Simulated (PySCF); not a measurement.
Gas-phase reaction: 5 CH2 → CH4 + 2 C2H3 (vinyl)

Energies from PySCF, thermal terms from the rigid-rotor harmonic-oscillator model, ideal gas at 1 bar. 'Table' is the NASA 1993 thermochemical table (part measured, part estimated). † marks an energy on the PBE0/def2-TZVP geometry and frequencies; other levels use their own. Open shells (unrestricted): CH2 (multiplicity 3), C2H3 (vinyl) (multiplicity 2); the rest are closed-shell singlets. B3LYP is the form with VWN-RPA correlation. The harmonic model lacks anharmonicity and excited electronic states, which grow with temperature; levels with a mode under 35 cm⁻¹ are left out. The table's entry may be an old estimate for CH2, C2H3 (vinyl) (not checked at source).

log10 K (1 bar standard state):

```tsv
T (K)	table	B3LYP/def2-TZVP†	BLYP/def2-TZVP†	PBE/def2-SVP	PBE0/def2-QZVP†
500	131.4	131.4	133.8	136.3	128.7
1000	56.7	56.6	57.8	59.1	55.2
1200	44.2	44.2	45.2	46.3	43.0
1400	35.3	35.3	36.1	37.1	34.3
2000	19.4	19.4	20.0	20.8	18.7
```
Ten kJ in ΔG° is worth 1.04 decades in K at 500 K and 0.26 at 2000 K.
